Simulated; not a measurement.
H4Si2, triplet, at a GFN2-xTB geometry of the parent state (a higher spin typed on purpose: for a closed-shell molecule this is an excited state); MP2/cc-pVTZ.

The input:
Input for the program:
```yaml
crystal:
  periodic: [false, false, false]
  atoms:
    - {symbol: Si, position_ang: [-1.05350949, -0.05323588, -0.30271523]}
    - {symbol: Si, position_ang: [1.05554370, 0.05565741, 0.30727374]}
    - {symbol: H, position_ang: [-1.93205500, 1.09221829, -0.03288854]}
    - {symbol: H, position_ang: [-1.86772464, -1.21039057, 0.09173316]}
    - {symbol: H, position_ang: [1.91897679, -1.10625507, 0.05619987]}
    - {symbol: H, position_ang: [1.85232406, 1.19052591, -0.17886356]}
basis:
  gaussian:
    orbitals: cc-pVTZ
magnetization: {spin_polarized: true, initial_magnetization: 2}
correlation: {method: mp2}
```

The log (banner, timings and long lists left out):

```
Functional definition: HF
711 factors; integrals over basis functions are off by at most 1.0e-3 eV
mean field evaluation 1: about -15784.4656 eV, gradient 9.7e0 eV
mean field evaluation 2: about -15784.4726 eV, gradient 9.7e0 eV
mean field evaluation 4: about -15785.7865 eV, gradient 1.0e0 eV
mean field evaluation 8: about -15785.8106 eV, gradient 5.8e-4 eV
mean field -15785.81058470 eV, -580.1178389809 hartree, gradient 2.4e-6 eV, S^2 2.015035; 0 other end points of the search recorded, 0 dependent functions left out
10 core orbitals not correlated
reference -15785.81058470 eV, -580.1178389809 hartree; 7, 5 occupied and 107, 109 virtual orbitals, 711 factors
second order -5.77932099 eV of doubles, -0.00000000 eV of singles
Total energy: -15791.58990568 eV, -580.3302251097 hartree
```
